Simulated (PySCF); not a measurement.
Gas-phase reaction: MoO₃ + 2 HO₂ = MoO₂(OH)₂ + O₃

Energies from PySCF, thermal terms from the rigid-rotor harmonic-oscillator model, ideal gas at 1 bar. S°(298 K) at PBE0/def2-TZVP differs from the NASA 1993 table for MoO₃ (+7 J/mol/K); whether the harmonic model or the table's entry is off was not settled. † marks an energy on the PBE0/def2-TZVP geometry and frequencies. CCSD(T) freezes the core. Open shells (unrestricted): HO₂ (multiplicity 2); the rest are closed-shell singlets. Mo: scalar-relativistic def2 core potential, no spin-orbit coupling. No R ln 2 is added for the mirror-image form of MoO₂(OH)₂. CCSD(T) isn't extrapolated to the basis-set limit; its ΔH°(298 K) is -372.6 kJ in def2-SVP and -388.5 kJ in def2-TZVPP. The harmonic model lacks anharmonicity and excited electronic states, which grow with temperature; levels with a mode under 35 cm⁻¹ are left out. Strong static correlation: MoO₃, O₃. Warning, large T1 diagnostic: MoO₂(OH)₂, MoO₃, O₃ (CCSD(T)/def2-SVP†, CCSD(T)/def2-TZVPP†).

ΔH° and ΔS° at 298 K: BLYP/def2-TZVP† -369 kJ, -173 J/K; CCSD(T)/def2-SVP† -373 kJ, -173 J/K; CCSD(T)/def2-TZVPP† -388 kJ, -173 J/K.

Problem. With the heat capacities included, give log10 K (1 bar) at 600, 800, 1600, 2000, 2500 K from BLYP/def2-TZVP†, CCSD(T)/def2-SVP†, CCSD(T)/def2-TZVPP†.

Solution. 
```csv
T (K),BLYP/def2-TZVP†,CCSD(T)/def2-SVP†,CCSD(T)/def2-TZVPP†
600,23.3,23.6,24.9
800,15.4,15.6,16.6
1600,3.8,3.9,4.4
2000,1.5,1.6,2.0
2500,-0.2,-0.1,0.2
```
